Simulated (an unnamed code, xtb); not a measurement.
One start relaxed at several levels (xtb for GFN2-xTB, else the unnamed code in def2-TZVP; the unnamed code runs unrestricted): [C4]+, start arrangement: rhombus.

```xyz
4

C     -0.7460     0.1353     0.2058
C     -0.0721     1.0057    -0.9231
C      0.7460    -0.1353    -0.2058
C      0.0721    -1.0057     0.9231
```
Charge +1, spin multiplicity 2.

The start has about D2h symmetry, which a relaxation tends to keep; saddle points are then followed down their imaginary modes, and whether a run stops on one can hang on numerical noise. Bonds are judged by distance (1.2 times the sum of covalent radii, 1.32 for bridging hydrogen, 1.5 where pieces are held stiffly; atoms across a flat four-ring of two O, N, S or halogen bridges, and doubly bridged s-block atoms, are not joined).

The multiplicity alone is fixed; the levels may sit in different spatial states.

| level | first stationary point | lowering from it (kcal/mol) | final structure | point group | C–C bonds (Å) | lowest mode (cm⁻¹) | rough cost (core-s, shared machine) |
|---|---|---|---|---|---|---|---|
| GFN2-xTB | first-order saddle, 381i cm⁻¹ | 0.8 | network as at the start; three-dimensional, 5 bonds (2 C with 2 neighbours, 2 C with 3 neighbours) | C2v | 1.392 to 1.669 | 366 | - |
| PBE-D3(BJ) | minimum | 0.0 | network as at the start; planar, 5 bonds (2 C with 2 neighbours, 2 C with 3 neighbours) | D2h | 1.443 to 1.691 | 178 | 80 |

The multiplicity was held at 2; other spin states were not compared, and one may lie lower.
GFN2-xTB: Another start of this set ends 36.8 kcal/mol lower at this level (a linear chain C–C–C–C; D∞h).
GFN2-xTB: This xTB method has no spin polarisation; the multiplicity only sets the occupations.
PBE-D3(BJ): At the end point <S²> = 0.75.
